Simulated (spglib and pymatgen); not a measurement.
Space group Cmm2 (No. 35); a = 5.021 Å, b = 8.719 Å, c = 6.842 Å, α = 90.00°, β = 90.00°, γ = 90.00°

```csv
atom,site,symmetry,x,y,z
Gd,2a,mm2,0.0000,0.0000,0.9974
Gd,2a,mm2,0.0000,0.0000,0.5010
Co,2b,mm2,0.0000,0.5000,0.2934
Co,4c,..2,0.2500,0.2500,0.7095
Co,2b,mm2,0.0000,0.5000,0.7071
Ni,4e,m..,0.0000,0.3358,0.9986
Ni,4c,..2,0.2500,0.2500,0.2908
B,4e,m..,0.0000,0.3344,0.5019
```

Problem. List all atoms of the conventional cell.

Solution. 24 atoms, in fractional coordinates:

| atom | x | y | z |
|---|---|---|---|
| Gd | 0.0000 | 0.0000 | 0.9974 |
| Gd | 0.5000 | 0.5000 | 0.9974 |
| Gd | 0.0000 | 0.0000 | 0.5010 |
| Gd | 0.5000 | 0.5000 | 0.5010 |
| Co | 0.0000 | 0.5000 | 0.2934 |
| Co | 0.5000 | 0.0000 | 0.2934 |
| Co | 0.2500 | 0.2500 | 0.7095 |
| Co | 0.2500 | 0.7500 | 0.7095 |
| Co | 0.7500 | 0.2500 | 0.7095 |
| Co | 0.7500 | 0.7500 | 0.7095 |
| Co | 0.0000 | 0.5000 | 0.7071 |
| Co | 0.5000 | 0.0000 | 0.7071 |
| Ni | 0.0000 | 0.3358 | 0.9986 |
| Ni | 0.0000 | 0.6642 | 0.9986 |
| Ni | 0.5000 | 0.1642 | 0.9986 |
| Ni | 0.5000 | 0.8358 | 0.9986 |
| Ni | 0.2500 | 0.2500 | 0.2908 |
| Ni | 0.2500 | 0.7500 | 0.2908 |
| Ni | 0.7500 | 0.2500 | 0.2908 |
| Ni | 0.7500 | 0.7500 | 0.2908 |
| B | 0.0000 | 0.3344 | 0.5019 |
| B | 0.0000 | 0.6656 | 0.5019 |
| B | 0.5000 | 0.1656 | 0.5019 |
| B | 0.5000 | 0.8344 | 0.5019 |

Structure: Materials Project mp-1225353, relaxed with DFT. By spglib and pymatgen, symprec 0.01 Å.
